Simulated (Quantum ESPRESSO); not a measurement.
# Magnetic state of LaBRh3 from several starts, part 2 of 2

Does LaBRh3 prefer parallel or opposed moments, or none?

Quantum ESPRESSO 7.5; PBE; plane waves with GBRV 1.5 PBE potentials, no spin-orbit coupling.

So far: Set-up; Run 1, typed as ferro +++.

## Step 3: Start 2: ferri ++−

Input file pw.in:

```
&CONTROL
  calculation = 'scf'
  prefix = 'pwscf'
  outdir = './tmp'
  pseudo_dir = './pseudo'
  disk_io = 'nowf'
/
&SYSTEM
  ibrav = 0
  nat = 5
  ntyp = 4
  ecutwfc = 40
  ecutrho = 280
  nbnd = 40
  occupations = 'smearing'
  smearing = 'fd'
  degauss = 0.00183747
  nspin = 2
  starting_magnetization(1) = 0
  starting_magnetization(2) = 0
  starting_magnetization(3) = 0.0667
  starting_magnetization(4) = -0.0667
/
&ELECTRONS
  conv_thr = 1d-08
  electron_maxstep = 150
  mixing_beta = 0.3
/
ATOMIC_SPECIES
La    138.9055 la_pbe_v1.uspp.F.UPF
B      10.8100 b_pbe_v1.4.uspp.F.UPF
Rh1   102.9055 rh_pbe_v1.4.uspp.F.UPF
Rh2   102.9055 rh_pbe_v1.4.uspp.F.UPF
CELL_PARAMETERS bohr
   8.0162182207    0.0000000000    0.0000000000
   0.0000000000    8.0162182207    0.0000000000
   0.0000000000    0.0000000000    8.0162182207
ATOMIC_POSITIONS crystal
La      0.0000000000    0.0000000000    0.0000000000
B       0.5000000000    0.5000000000    0.5000000000
Rh1     0.0000000000    0.5000000000    0.5000000000
Rh1     0.5000000000    0.0000000000    0.5000000000
Rh2     0.5000000000    0.5000000000    0.0000000000
K_POINTS automatic
6 6 6 0 0 0
```

Run with:

```bash
$ OMP_NUM_THREADS=1 mpirun -n 2 pw.x -nk 2 -in pw.in > pw.out
```

What it wrote:

```text
[banner, memory and clock lines left out]
Program PWSCF v.7.5 starts

     Message from routine setup:
     using ibrav=0 with symmetry is DISCOURAGED, use correct ibrav instead

     bravais-lattice index     =            0
     lattice parameter (alat)  =       8.0162  a.u.
     unit-cell volume          =     515.1202 (a.u.)^3
     number of atoms/cell      =            5
     number of atomic types    =            4
     number of electrons       =        59.00
     number of Kohn-Sham states=           40
     kinetic-energy cutoff     =      40.0000  Ry
     charge density cutoff     =     280.0000  Ry
     scf convergence threshold =      1.0E-08
     mixing beta               =       0.3000
     number of iterations used =            8  plain     mixing
     Exchange-correlation=  SLA  PW   PBX  PBC
                           (   1   4   3   4   0   0   0)

     celldm(1)=   8.016218  celldm(2)=   0.000000  celldm(3)=   0.000000
     celldm(4)=   0.000000  celldm(5)=   0.000000  celldm(6)=   0.000000

     crystal axes: (cart. coord. in units of alat)
               a(1) = (   1.000000   0.000000   0.000000 )
               a(2) = (   0.000000   1.000000   0.000000 )
               a(3) = (   0.000000   0.000000   1.000000 )

     reciprocal axes: (cart. coord. in units 2 pi/alat)
               b(1) = (  1.000000  0.000000  0.000000 )
               b(2) = (  0.000000  1.000000  0.000000 )
               b(3) = (  0.000000  0.000000  1.000000 )

     PseudoPot. # 1 for La read from file:
     la_pbe_v1.uspp.F.UPF
     Pseudo is Ultrasoft + core correction, Zval = 11.0

     PseudoPot. # 2 for B  read from file:
     b_pbe_v1.4.uspp.F.UPF
     Pseudo is Ultrasoft + core correction, Zval =  3.0

     PseudoPot. # 3 for Rh read from file:
     rh_pbe_v1.4.uspp.F.UPF
     Pseudo is Ultrasoft + core correction, Zval = 15.0

     PseudoPot. # 4 for Rh read from file:
     rh_pbe_v1.4.uspp.F.UPF
     Pseudo is Ultrasoft + core correction, Zval = 15.0

     atomic species   valence    mass     pseudopotential
     La               11.00   138.90550     La( 1.00)
     B                 3.00    10.81000     B ( 1.00)
     Rh1              15.00   102.90550     Rh( 1.00)
     Rh2              15.00   102.90550     Rh( 1.00)

     Starting magnetic structure
     atomic species   magnetization
     La              0.000
     B               0.000
     Rh1             0.067
     Rh2            -0.067

     16 Sym. Ops., with inversion, found

   Cartesian axes

     site n.     atom                  positions (alat units)
         1        La     tau(   1) = (   0.0000000   0.0000000   0.0000000  )
         2        B      tau(   2) = (   0.5000000   0.5000000   0.5000000  )
         3        Rh1    tau(   3) = (   0.0000000   0.5000000   0.5000000  )
         4        Rh1    tau(   4) = (   0.5000000   0.0000000   0.5000000  )
         5        Rh2    tau(   5) = (   0.5000000   0.5000000   0.0000000  )

     number of k points=    40  Fermi-Dirac smearing, width (Ry)=  0.0018
                       cart. coord. in units 2pi/alat
        k(    1) = (   0.0000000   0.0000000   0.0000000), wk =   0.0046296
        k(    2) = (   0.0000000   0.0000000   0.1666667), wk =   0.0092593
        k(    3) = (   0.0000000   0.0000000   0.3333333), wk =   0.0092593
        k(    4) = (   0.0000000   0.0000000  -0.5000000), wk =   0.0046296
        k(    5) = (   0.0000000   0.1666667   0.1666667), wk =   0.0370370
        [... 35 further k-points ...]

     Dense  grid:    40651 G-vectors     FFT dimensions: (  45,  45,  45)

     Smooth grid:    17557 G-vectors     FFT dimensions: (  36,  36,  36)

     Generating pointlists ...
     new r_m :   0.2917 (alat units)  2.3382 (a.u.) for type    1
     new r_m :   0.2063 (alat units)  1.6533 (a.u.) for type    2
     new r_m :   0.2063 (alat units)  1.6533 (a.u.) for type    3
     new r_m :   0.2063 (alat units)  1.6533 (a.u.) for type    4

     Initial potential from superposition of free atoms

     starting charge      57.4674, renormalised to      59.0000

     negative rho (up, down):  1.176E-01 1.140E-01
     Starting wfcs are   60 randomized atomic wfcs

     Self-consistent Calculation

     iteration #  1     ecut=    40.00 Ry     beta= 0.30
     Davidson diagonalization with overlap
     ethr =  1.00E-02,  avg # of iterations =  2.0

     negative rho (up, down):  1.064E-01 1.033E-01

     total energy              =    -621.88729043 Ry
     estimated scf accuracy    <       3.55299459 Ry

     total magnetization       =     0.35 Bohr mag/cell
     absolute magnetization    =     1.05 Bohr mag/cell

     iteration #  2     ecut=    40.00 Ry     beta= 0.30
     Davidson diagonalization with overlap
     ethr =  6.02E-03,  avg # of iterations =  2.9

     negative rho (up, down):  1.062E-01 1.039E-01

     total energy              =    -622.74384398 Ry
     estimated scf accuracy    <       0.56668102 Ry

     total magnetization       =     0.14 Bohr mag/cell
     absolute magnetization    =     0.66 Bohr mag/cell

     [... further iterations left out ...]

     iteration # 17     ecut=    40.00 Ry     beta= 0.30
     Davidson diagonalization with overlap
     ethr =  1.75E-10,  avg # of iterations =  3.2

     negative rho (up, down):  1.041E-01 1.041E-01

     total energy              =    -622.81374454 Ry
     estimated scf accuracy    <       0.00000003 Ry

     total magnetization       =     0.00 Bohr mag/cell
     absolute magnetization    =     0.00 Bohr mag/cell

     iteration # 18     ecut=    40.00 Ry     beta= 0.30
     Davidson diagonalization with overlap
     ethr =  5.40E-11,  avg # of iterations =  2.5

     negative rho (up, down):  1.041E-01 1.041E-01

     Magnetic moment per site  (integrated on atomic sphere of radius R)
     atom   1 (R=0.292)  charge=  8.2064  magn= -0.0001
     atom   2 (R=0.206)  charge=  2.1262  magn= -0.0000
     atom   3 (R=0.206)  charge= 11.3542  magn=  0.0004
     atom   4 (R=0.206)  charge= 11.3542  magn=  0.0004
     atom   5 (R=0.206)  charge= 11.3541  magn=  0.0004

     End of self-consistent calculation

     [... lines left out ...]
     the Fermi energy is    17.4512 ev

!    total energy              =    -622.81374457 Ry
     estimated scf accuracy    <          5.4E-09 Ry
     smearing contrib. (-TS)   =      -0.00066813 Ry
     internal energy E=F+TS    =    -622.81307644 Ry

     The total energy is F=E-TS. E is the sum of the following terms:
     one-electron contribution =    -122.95172166 Ry
     hartree contribution      =     107.44939655 Ry
     xc contribution           =    -142.50874013 Ry
     ewald contribution        =    -464.80201120 Ry

     total magnetization       =     0.00 Bohr mag/cell
     absolute magnetization    =     0.00 Bohr mag/cell

     convergence has been achieved in  18 iterations
```

Run time: 2.1 min. Hardware: 2 MPI ranks of Arm Neoverse V2, shared host; peak memory 0.65 GiB; 4.2 min of CPU time.

Spin moment in the atom's sphere by atom:

| atom | spin moment in the atom's sphere (μB) |
| --- | --- |
| La1 | -0.0001 |
| B2 | 0.0000 |
| Rh3 | 0.0004 |
| Rh4 | 0.0004 |
| Rh5 | 0.0004 |

Numbers from this step:

```yaml
smearing_term_ts: 0.009090 eV
magnetization: 0 μB
absolute_magnetization: 0 μB
final_state: non-magnetic
```

## Step 4: Run 3 (no spin polarisation)

Input file pw.in:

```
&CONTROL
  calculation = 'scf'
  prefix = 'pwscf'
  outdir = './tmp'
  pseudo_dir = './pseudo'
  disk_io = 'nowf'
/
&SYSTEM
  ibrav = 0
  nat = 5
  ntyp = 3
  ecutwfc = 40
  ecutrho = 280
  nbnd = 39
  occupations = 'smearing'
  smearing = 'fd'
  degauss = 0.00183747
/
&ELECTRONS
  conv_thr = 1d-08
  electron_maxstep = 150
  mixing_beta = 0.3
/
ATOMIC_SPECIES
La    138.9055 la_pbe_v1.uspp.F.UPF
B      10.8100 b_pbe_v1.4.uspp.F.UPF
Rh    102.9055 rh_pbe_v1.4.uspp.F.UPF
CELL_PARAMETERS bohr
   8.0162182207    0.0000000000    0.0000000000
   0.0000000000    8.0162182207    0.0000000000
   0.0000000000    0.0000000000    8.0162182207
ATOMIC_POSITIONS crystal
La      0.0000000000    0.0000000000    0.0000000000
B       0.5000000000    0.5000000000    0.5000000000
Rh      0.0000000000    0.5000000000    0.5000000000
Rh      0.5000000000    0.0000000000    0.5000000000
Rh      0.5000000000    0.5000000000    0.0000000000
K_POINTS automatic
6 6 6 0 0 0
```

What it wrote:

```text
     [... lines left out ...]
Program PWSCF v.7.5 starts
     [... lines left out ...]
     number of atoms/cell      =            5
     [... lines left out ...]
     number of electrons       =        59.00
     number of Kohn-Sham states=           39
     kinetic-energy cutoff     =      40.0000  Ry
     charge density cutoff     =     280.0000  Ry
     scf convergence threshold =      1.0E-08
     [... lines left out ...]
     48 Sym. Ops., with inversion, found
     [... lines left out ...]
     number of k points=    20  Fermi-Dirac smearing, width (Ry)=  0.0018
     [... lines left out ...]
     iteration # 13     ecut=    40.00 Ry     beta= 0.30
     [... lines left out ...]
     the Fermi energy is    17.4512 ev
!    total energy              =    -622.81375192 Ry
     estimated scf accuracy    <          6.1E-09 Ry
     smearing contrib. (-TS)   =      -0.00066814 Ry
     [... lines left out ...]
     convergence has been achieved in  13 iterations
```

Elapsed: 29 s, on 2 MPI ranks; peak memory 0.51 GiB.

This step gave:

| Property | Result |
| --- | --- |
| smearing term TS | 0.009090 eV |
| final state | non-magnetic (no spin polarisation) |

## Step 5: The states side by side

An order is kept where moments of 0.15 μB or more survive with the typed signs; meshes match where a doubled cell samples the same k points as the first cell.

Orders:

| start | final state | typed order kept | energy over the lowest (meV a seeded atom) | largest site moment (μB) | net moment (μB a cell of the first run) | mesh matched | CPU time (s) |
| --- | --- | --- | --- | --- | --- | --- | --- |
| ferro +++ | non-magnetic | no | 0.03359 | 0.00241 | 0.00721 | yes | 126.9 |
| ferri ++- | non-magnetic | no | 0.03333 | 0 | 0.001216 | yes | 251.6 |
| no spin polarisation | non-magnetic | - | 0 | 0 | 0 | yes | 58.3 |

## Step 6: What came out

| Property | Result |
| --- | --- |
| lowest state found | non-magnetic (from ferro +++, ferri ++- and no spin polarisation) |
| largest site moment | 0 μB |

The lowest state carries no moment, and no start kept one. This is the lowest of 3 collinear or spinless starts, no proof of the ground state.

[Logs and program files are shortened in this print: banners, set-up blocks, solver, clock and traceback lines can be left out without a mark of their own.]

[Logs are printed without paths, hosts, clocks, repeated set-up lines and the standing remarks that a program may print on its own settings, such as how far it seeks lower states.]

[Hosts, paths, dates, database ids (printed as entryN), source tags and the programs' standing remarks are cut or masked in the printed files.]

[Where a cell is said to come from a database of computed structures, the database is the Materials Project.]
